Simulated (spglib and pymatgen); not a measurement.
Ca₄GaSi₃ in Pmm2

Space group Pmm2 (No. 25); a = 4.0098 Å, b = 4.5093 Å, c = 10.8109 Å, α = β = γ = 90.00°

| atom | site | symmetry | x | y | z |
|---|---|---|---|---|---|
| Ca | 1a | mm2 | 0.0000 | 0.0000 | 0.3639 |
| Ca | 1b | mm2 | 0.0000 | 0.5000 | 0.8592 |
| Ca | 1d | mm2 | 0.5000 | 0.5000 | 0.1396 |
| Ca | 1c | mm2 | 0.5000 | 0.0000 | 0.6388 |
| Ga | 1a | mm2 | 0.0000 | 0.0000 | 0.0685 |
| Si | 1b | mm2 | 0.0000 | 0.5000 | 0.5666 |
| Si | 1d | mm2 | 0.5000 | 0.5000 | 0.4346 |
| Si | 1c | mm2 | 0.5000 | 0.0000 | 0.9289 |

All Ca atoms are moved by 0.15 Å along [001], the rest is kept.

**Question.** What space group results, and how do the sites split?

**Answer.** Orthorhombic, point group mm2 (order 4, from 4), Pearson symbol oP8. (No energy is implied.) Sites in one of the equivalent settings:

Space group Pmm2 (No. 25); a = 4.0098 Å, b = 4.5093 Å, c = 10.8109 Å, α = 90.00°, β = 90.00°, γ = 90.00°

```
atom  site  symmetry       x       y       z
----  ----  --------  ------  ------  ------
Ca      1a       mm2  0.0000  0.0000  0.3778
Ca      1b       mm2  0.0000  0.5000  0.8731
Ca      1d       mm2  0.5000  0.5000  0.1535
Ca      1c       mm2  0.5000  0.0000  0.6527
Ga      1a       mm2  0.0000  0.0000  0.0685
Si      1b       mm2  0.0000  0.5000  0.5666
Si      1d       mm2  0.5000  0.5000  0.4346
Si      1c       mm2  0.5000  0.0000  0.9289
```

Coordinates from mp-1227558 of the Materials Project (computed, not measured). (spglib and pymatgen; tolerance 0.01 Å.)
